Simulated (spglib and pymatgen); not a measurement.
Space group P4/mmm (No. 123); a = b = 4.178 Å, c = 10.999 Å, α = β = γ = 90.00°

| atom | site | symmetry | x | y | z |
|---|---|---|---|---|---|
| Ho | 2g | 4mm | 0.0000 | 0.0000 | 0.3055 |
| Ga | 2e | mmm. | 0.0000 | 0.5000 | 0.5000 |
| Ga | 4i | 2mm. | 0.0000 | 0.5000 | 0.1156 |
| Ga | 2h | 4mm | 0.5000 | 0.5000 | 0.3058 |
| Co | 1a | 4/mmm | 0.0000 | 0.0000 | 0.0000 |

All Ho atoms are moved by 0.15 Å along [010], the rest is kept.

Q: What space group results, and how do the sites split?

A: Orthorhombic, point group mm2 (order 4, from 16), Pearson symbol oP11. Geometry alone; nothing is said of energy. Sites in one of the equivalent settings:

Space group Pmm2 (No. 25); a = c = 4.1777 Å, b = 10.9986 Å, α = β = γ = 90.00°

```json
[
 {"atom": "Ho", "site": "2g", "symmetry": "m..", "x": "0.0000", "y": "0.3055", "z": "0.9641"},
 {"atom": "Ga", "site": "1d", "symmetry": "mm2", "x": "0.5000", "y": "0.5000", "z": "0.0000"},
 {"atom": "Ga", "site": "1b", "symmetry": "mm2", "x": "0.0000", "y": "0.5000", "z": "0.5000"},
 {"atom": "Ga", "site": "2h", "symmetry": "m..", "x": "0.5000", "y": "0.1156", "z": "0.0000"},
 {"atom": "Ga", "site": "2g", "symmetry": "m..", "x": "0.0000", "y": "0.1156", "z": "0.5000"},
 {"atom": "Ga", "site": "2h", "symmetry": "m..", "x": "0.5000", "y": "0.3058", "z": "0.5000"},
 {"atom": "Co", "site": "1a", "symmetry": "mm2", "x": "0.0000", "y": "0.0000", "z": "0.0000"}
]
```

The structure is the DFT-relaxed one (GGA, GGA+U or r2SCAN) of Materials Project entry mp-4513. By spglib and pymatgen, symprec 0.01 Å.
